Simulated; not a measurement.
# Y at a quarter monolayer on different metals

How does the change of the work function by Y depend on the metal face under it?

**Method.** Plane waves with PAW datasets (the program's set soft_2), PBE; unreconstructed slabs of 4 layers at the tabulated experimental lattice constant with the lower two held, one adsorbate in a 2×2 cell relaxed from the site named, 6×6 k-points (12×12 for the clean 1×1 cell), 18 Å of vacuum, dipole correction. The dipole per adsorbate is the change of the cell's dipole; electronegativities are Pauling's.

Results:

```tsv
system	starting site	electronegativity, adsorbate less metal	clean (eV)	covered (eV)	change (eV)	dipole per adsorbate (D)
Y/Pt(100)	hollow	−1.06	5.66	2.07	−3.59	+2.94
Y/Pt(111)	fcc	−1.06	5.70	2.21	−3.49	+2.48
Y/Ir(111)	fcc	−0.98	5.49	2.19	−3.30	+2.24
Y/Rh(111)	fcc	−1.06	5.17	2.23	−2.93	+1.94
Y/Pd(111)	fcc	−0.98	5.27	2.34	−2.93	+2.02
Y/Ru(0001)	fcc	−0.98	5.05	2.20	−2.84	+1.92
Y/W(110)	hollow	−1.14	4.84	2.28	−2.56	+1.91
Y/Ni(111)	fcc	−0.69	5.07	2.54	−2.54	+1.44
Y/Ni(100)	hollow	−0.69	4.88	2.37	−2.51	+1.66
Y/Co(0001)	fcc	−0.66	4.93	2.49	−2.44	+1.41
Y/Au(111)	fcc	−1.32	5.16	2.78	−2.38	+1.90
Y/Mo(110)	hollow	−0.94	4.60	2.38	−2.21	+1.60
Y/Cu(111)	fcc	−0.68	4.79	2.75	−2.04	+1.25
Y/Nb(110)	hollow	−0.38	4.49	2.45	−2.04	+1.66
Y/Cu(110)	hollow	−0.68	4.43	2.47	−1.97	+1.88
Y/Cu(100)	hollow	−0.68	4.57	2.64	−1.93	+1.30
Y/Ti(0001)	fcc	−0.32	4.37	2.47	−1.90	+1.51
Y/Hf(0001)	fcc	−0.08	4.33	2.49	−1.84	+1.73
```

**Answer.** The change runs from −3.59 eV (Y/Pt(100)) to −1.84 eV (Y/Hf(0001)); falls of over 0.15 eV: 18, rises: 0, in between: 0. The covered faces span 2.07 to 2.78 eV and the clean ones 4.33 to 5.70 eV; covered follows clean with a slope of −0.25, where 0 would mean that the adsorbate alone sets the work function and 1 a step that doesn't depend on the clean value; the points scatter about that line by 0.16 eV. A positive dipole has its positive end outwards. Worked for Y/Pt(100): +2.94 D is +0.612 e·Å, one in 30.7 Å², and the Helmholtz step −180.95 V·Å × p/A is −3.60 eV against a change of −3.59 eV; what is left is a shift on the thin slab's other side.

What the numbers leave out: A quarter monolayer means unlike densities on unlike faces. In Y/Au(111) the run itself pulled a metal atom over 0.6 Å out of the top layer, so the surface is rebuilt. One starting site was run; real layers may sit elsewhere, sink into the surface or rebuild it. Changes under about 0.15 eV are within the error of slabs this thin. Only Co and Ni were run with spin. The table is a selection: not every member that was run is listed.

Wall times in the study that this comes from, which may hold more runs than are used here (cutoff 420 eV), on shared hosts:

| run | level | formula | atoms | k-mesh | hardware | runs | wall time |
| --- | --- | --- | --- | --- | --- | --- | --- |
| relaxation of atoms | PBE | various | 4 to 37 | 4×4×1 to 12×12×1 | 4 threads of Arm Neoverse V1 | 20 | 5 s to 46 min each |
| relaxation of atoms and DOS | PBE | various | 17 to 18 | 6×6×1 | 4 threads of Arm Neoverse V1 | 11 | 3.2 to 9.9 min each |
| relaxation of atoms | PBE | various | 4 to 37 | 4×4×1 to 12×12×1 | 4 threads of Arm Neoverse V2 | 11 | 9 s to 47 min each |
| relaxation of atoms and DOS | PBE | various | 17 to 18 | 6×6×1 | 4 threads of Arm Neoverse V2 | 6 | 4.2 to 15 min each |
| relaxation of atoms | PBE, spin-polarised | Ni; YNi36 | 4 to 37 | 4×4×1 to 12×12×1 | 4 threads of Arm Neoverse V1 | 4 | 29 s to 70 min each |
| relaxation of atoms and DOS | PBE, spin-polarised | YNi16 | 17 | 6×6×1 | 4 threads of Arm Neoverse V1 | 2 | 15 to 17 min each |
| relaxation of atoms | PBE, spin-polarised | Co; YCo36 | 4 to 37 | 4×4×1 to 12×12×1 | 4 threads of AMD EPYC 9R45 (Zen 5) | 2 | 9.8 s to 11 min each |
| relaxation of atoms and DOS | PBE, spin-polarised | YCo16 | 17 | 6×6×1 | 4 threads of AMD EPYC 9R45 (Zen 5) | 1 | 2.9 min |

[Logs are printed without paths, hosts, clocks, repeated set-up lines and the standing remarks that a program may print on its own settings, such as how far it seeks lower states.]
